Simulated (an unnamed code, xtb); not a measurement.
One start relaxed at several levels (xtb for GFN2-xTB, else the unnamed code in def2-TZVP; the unnamed code runs unrestricted): [C4]+, start arrangement: linear chain.

```xyz
4

C     -0.7032    -1.4907    -1.5691
C     -0.2344    -0.4969    -0.5231
C      0.2344     0.4969     0.5231
C      0.7032     1.4907     1.5691
```
Charge +1, spin multiplicity 2.

The start has about D∞h symmetry, which a relaxation tends to keep; saddle points are then followed down their imaginary modes, and whether a run stops on one can hang on numerical noise. Bonds are judged by distance (1.2 times the sum of covalent radii, 1.32 for bridging hydrogen, 1.5 where pieces are held stiffly; atoms across a flat four-ring of two O, N, S or halogen bridges, and doubly bridged s-block atoms, are not joined).

The multiplicity alone is fixed; the levels may sit in different spatial states.

```
level                                                                first stationary point  lowering from it (kcal/mol)                                  final structure  point group   C–C bonds (Å)  lowest mode (cm⁻¹)  rough cost (core-s, shared machine)
----------  -------------------------------------------------------------------------------  ---------------------------  -----------------------------------------------  -----------  --------------  ------------------  -----------------------------------
GFN2-xTB                                                                            minimum                          0.0  network as at the start; a linear chain C–C–C–C          D∞h  1.193 to 1.380                 128                                    -
PBE-D3(BJ)  saddle of unresolved order (runs that reach this point disagree; here 68i cm⁻¹)                          0.0  network as at the start; a linear chain C–C–C–C          D∞h  1.279 to 1.346                  21                                  500
```

The multiplicity was held at 2; other spin states were not compared, and one may lie lower.
GFN2-xTB: This xTB method has no spin polarisation; the multiplicity only sets the occupations.
PBE-D3(BJ): Another start of this set ends 3.79 kcal/mol lower at this level (planar, 5 bonds (2 C with 2 neighbours, 2 C with 3 neighbours); D2h).
PBE-D3(BJ): This linear structure has bending modes that are not degenerate, as happens for one component of a Π or Δ state; one real determinant describes such a state only in part.
PBE-D3(BJ): <S²> is 1.49 against 0.75 for a pure state, so the energy is that of a mixture of spin states.
